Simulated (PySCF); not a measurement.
The numbers are results of PBE-D3(BJ)/def2-TZVP // B3LYP-D3(BJ)/def2-TZVP (PySCF 2.14.0), not measurements. Isolated molecules, 0 K electronic values unless said otherwise. One relaxed conformer stands for a flexible species; it need not be the lowest. Delta-SCF ions had no search for a lower state. Excitations are Tamm–Dancoff values on a coarser integration grid. The basis has no diffuse functions, so Rydberg states are missing or too high.

Reference species (SMILES): `O1C[C@H]1C=O` (O–C–C–O torsion 155°) (neutral, multiplicity 1).

* **vertical ionisation energy (Delta-SCF)**: 9.67 eV
* **S1 oscillator strength**: 0.001
* **S1 excitation (TDA)**: 3.96 eV
* **brightest of the four lowest singlets (TDA)**: 6.61 eV

Changed species: `O=C/C=C/O` (O–C–C–C torsion 0°, C–C–O–H torsion 0°).

Q: What does the change do to the vertical ionisation energy (Delta-SCF), S1 oscillator strength, S1 excitation (TDA) and brightest of the four lowest singlets (TDA)?

A: the vertical ionisation energy (Delta-SCF) decreases by 0.38 eV, to 9.29 eV; the S1 oscillator strength is nearly the same; the S1 excitation (TDA) falls by 0.65 eV, to 3.31 eV; the brightest of the four lowest singlets (TDA) falls by 0.80 eV, to 5.81 eV.
